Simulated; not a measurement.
## CoSn in Pm-3m

Space group Pm-3m (No. 221); a = b = c = 3.161 Å, α = β = γ = 90.00°

| atom | site | symmetry | x | y | z |
|---|---|---|---|---|---|
| Sn | 1a | m-3m | 0.0000 | 0.0000 | 0.0000 |
| Co | 1b | m-3m | 0.5000 | 0.5000 | 0.5000 |

In a 2×2×2 supercell of the conventional cell, repeated periodically, the Sn atom at (0.0000, 0.0000, 0.0000) of the first cell is replaced by Sc; no atom relaxes.

**Question.** What space group results, and how do the sites split?

**Answer.** Cubic, point group m-3m (order 48, from 48), Pearson symbol cP16. (No energy is implied.) Sites in one of the equivalent settings:

Space group Pm-3m (No. 221); a = 6.322 Å, b = 6.322 Å, c = 6.322 Å, α = 90.00°, β = 90.00°, γ = 90.00°

```json
[
 {"atom": "Sc", "site": "1a", "symmetry": "m-3m", "x": "0.0000", "y": "0.0000", "z": "0.0000"},
 {"atom": "Sn", "site": "3d", "symmetry": "4/mm.m", "x": "0.0000", "y": "0.0000", "z": "0.5000"},
 {"atom": "Sn", "site": "3c", "symmetry": "4/mm.m", "x": "0.0000", "y": "0.5000", "z": "0.5000"},
 {"atom": "Sn", "site": "1b", "symmetry": "m-3m", "x": "0.5000", "y": "0.5000", "z": "0.5000"},
 {"atom": "Co", "site": "8g", "symmetry": ".3m", "x": "0.2500", "y": "0.2500", "z": "0.2500"}
]
```

Cell and atoms are relaxed ones (PBE, magnetic, in a state not proven the lowest, no dispersion term). This is a model phase: the elements were set into a structure type, and it need not exist. Worked out with spglib and pymatgen to 0.01 Å.
